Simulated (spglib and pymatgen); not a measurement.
## CdPPd₅ in P4/mmm

Space group P4/mmm (No. 123); a = 3.942 Å, b = 3.942 Å, c = 7.010 Å, α = 90.00°, β = 90.00°, γ = 90.00°

| atom | site | symmetry | x | y | z |
|---|---|---|---|---|---|
| Cd | 1c | 4/mmm | 0.5000 | 0.5000 | 0.0000 |
| P | 1b | 4/mmm | 0.0000 | 0.0000 | 0.5000 |
| Pd | 1a | 4/mmm | 0.0000 | 0.0000 | 0.0000 |
| Pd | 4i | 2mm. | 0.0000 | 0.5000 | 0.3007 |

Question: How many optical modes are there at Γ, of which symmetry, and which show in IR and Raman spectra?

Answer: Point group 4/mmm, 7 atoms in the primitive cell, 21 modes. Γ = A1g + B1g + 2Eg + 4A2u + B2u + 5Eu. Acoustic: A2u + Eu. IR active: 3A2u + 4Eu. Raman active: A1g + B1g + 2Eg. Silent: B2u. (Labels as in phonopy's character tables, standard setting.)

Structure: Materials Project mp-1078100, relaxed with DFT. By spglib and pymatgen, symprec 0.01 Å.
